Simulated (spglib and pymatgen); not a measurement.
Consider the following.

```
CELL_PARAMETERS angstrom
      5.58283     0.00000     0.00000
      0.00000     5.51682     0.00000
      0.00000     0.00000    17.18758
ATOMIC_POSITIONS crystal
  Nd 0.98326 0.25000 0.86249
  Nd 0.01674 0.75000 0.13751
  Nd 0.51674 0.75000 0.36249
  Nd 0.48326 0.25000 0.63751
  Nd 0.51629 0.25000 0.14803
  Nd 0.48371 0.75000 0.85197
  Nd 0.98371 0.75000 0.64803
  Nd 0.01629 0.25000 0.35197
  P  0.80586 0.45415 0.49722
  P  0.19414 0.54585 0.50278
  P  0.69414 0.54585 0.99722
  P  0.30586 0.45415 0.00278
  P  0.30586 0.04585 0.00278
  P  0.69414 0.95415 0.99722
  P  0.19414 0.95415 0.50278
  P  0.80586 0.04585 0.49722
  S  0.98487 0.25000 0.68920
  S  0.01513 0.75000 0.31080
  S  0.51513 0.75000 0.18920
  S  0.48487 0.25000 0.81080
  S  0.51210 0.25000 0.31738
  S  0.48790 0.75000 0.68262
  S  0.98790 0.75000 0.81738
  S  0.01210 0.25000 0.18262
```

Task: Reduce this cell to its standard setting and name the space group.

Result: Orthorhombic, point group mmm, Pearson symbol oP24; the primitive cell holds 24 atoms. Sites, in one of the equivalent choices of origin:

Space group Pnma (No. 62); a = 5.583 Å, b = 5.517 Å, c = 17.188 Å, α = β = γ = 90.00°

| atom | site | symmetry | x | y | z |
|---|---|---|---|---|---|
| Nd | 4c | .m. | 0.0167 | 0.7500 | 0.1375 |
| Nd | 4c | .m. | 0.0163 | 0.2500 | 0.3520 |
| P | 8d | 1 | 0.3059 | 0.0458 | 0.0028 |
| S | 4c | .m. | 0.0151 | 0.7500 | 0.3108 |
| S | 4c | .m. | 0.0121 | 0.2500 | 0.1826 |

The structure is the DFT-relaxed one (GGA, GGA+U or r2SCAN) of Materials Project entry mp-1191667. (spglib and pymatgen; tolerance 0.01 Å.)
